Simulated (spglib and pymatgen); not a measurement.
```cif
data_Na2Pd6
_chemical_formula_sum 'Na2 Pd6'
_space_group_name_H-M_alt 'I4/mmm'
_space_group_IT_number 139
_space_group_name_Hall '-I 4 2'
_cell_length_a 3.95993
_cell_length_b 3.95993
_cell_length_c 8.02127
_cell_angle_alpha 90.000
_cell_angle_beta 90.000
_cell_angle_gamma 90.000
loop_
_atom_site_label
_atom_site_type_symbol
_atom_site_symmetry_multiplicity
_atom_site_Wyckoff_symbol
_atom_site_fract_x
_atom_site_fract_y
_atom_site_fract_z
_atom_site_occupancy
Na1 Na 2 a 0.00000 0.00000 0.00000 1
Pd1 Pd 4 d 0.00000 0.50000 0.25000 1
Pd2 Pd 2 b 0.00000 0.00000 0.50000 1
```

**Question.** Decompose the zone-centre vibrations into irreducible representations and say which are IR or Raman active.

**Answer.** Point group 4/mmm, 4 atoms in the primitive cell, 12 modes. Γ = B1g + Eg + 3A2u + 3Eu. Acoustic: A2u + Eu. IR active: 2A2u + 2Eu. Raman active: B1g + Eg. Silent: none. (Labels as in phonopy's character tables, standard setting.)

**Question.** State what symmetry allows for the dielectric, piezoelectric and elastic tensors.

**Answer.** 
| Property | Value |
|---|---|
| Point group | 4/mmm |
| Centre of inversion | yes |
| Chiral (Sohncke) group | no |
| Spontaneous polarisation | forbidden |
| Dielectric tensor | 2 independent; non-zero ε11, ε22, ε33 |
| Piezoelectric tensor | all zero |
| Elastic tensor | 6 independent; non-zero C11, C12, C13, C22, C23, C33, C44, C55, C66 |

(Cartesian frame: a along x, b in the xy plane; Voigt indices.)

Coordinates from mp-976971 of the Materials Project (computed, not measured). By spglib and pymatgen, symprec 0.01 Å.
